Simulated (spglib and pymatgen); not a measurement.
A powder of Hf2InC is hexagonal.

Simulated powder pattern, Cu Kα, λ = 1.54184 Å (kinematic, ideal powder, no thermal factors, no anomalous dispersion; the 18 strongest lines at most, above 1 %, up to 2θ = 90°):

```json
[
 {"2θ (°)": "11.98", "I/Imax (%)": "7.7"},
 {"2θ (°)": "31.20", "I/Imax (%)": "22"},
 {"2θ (°)": "31.80", "I/Imax (%)": "2.2"},
 {"2θ (°)": "36.26", "I/Imax (%)": "100"},
 {"2θ (°)": "36.49", "I/Imax (%)": "21"},
 {"2θ (°)": "44.01", "I/Imax (%)": "1.5"},
 {"2θ (°)": "48.75", "I/Imax (%)": "16"},
 {"2θ (°)": "55.52", "I/Imax (%)": "21"},
 {"2θ (°)": "57.03", "I/Imax (%)": "1.0"},
 {"2θ (°)": "65.08", "I/Imax (%)": "2.9"},
 {"2θ (°)": "65.53", "I/Imax (%)": "18"},
 {"2θ (°)": "68.14", "I/Imax (%)": "16"},
 {"2θ (°)": "68.28", "I/Imax (%)": "21"},
 {"2θ (°)": "76.98", "I/Imax (%)": "4.1"},
 {"2θ (°)": "77.54", "I/Imax (%)": "2.6"},
 {"2θ (°)": "85.92", "I/Imax (%)": "2.8"}
]
```

### Question
Assign Miller indices and find the cell.

### Answer
Centring P, a = 3.310 Å, b = 3.310 Å, c = 14.773 Å, α = 90.00°, β = 90.00°, γ = 120.00°. Lines: 11.98° (0002), 31.20° (1 0 -1 0), 31.80° (1 0 -1 1), 36.26° (1 0 -1 3), 36.49° (0006), 44.01° (1 0 -1 5), 48.75° (1 0 -1 6), 55.52° (1 1 -2 0), 57.03° (1 1 -2 2), 65.08° (2 0 -2 0), 65.53° (1 0 -1 9), 68.14° (2 0 -2 3), 68.28° (1 1 -2 6), 76.98° (2 0 -2 6), 77.54° (0 0 0 12), 85.92° (1 0 -1 12). The structure behind the pattern has space group P6₃/mmc (No. 194); the lines alone need not fix it.

The structure is the DFT-relaxed one (GGA, GGA+U or r2SCAN) of Materials Project entry mp-22156. By spglib and pymatgen, symprec 0.01 Å.
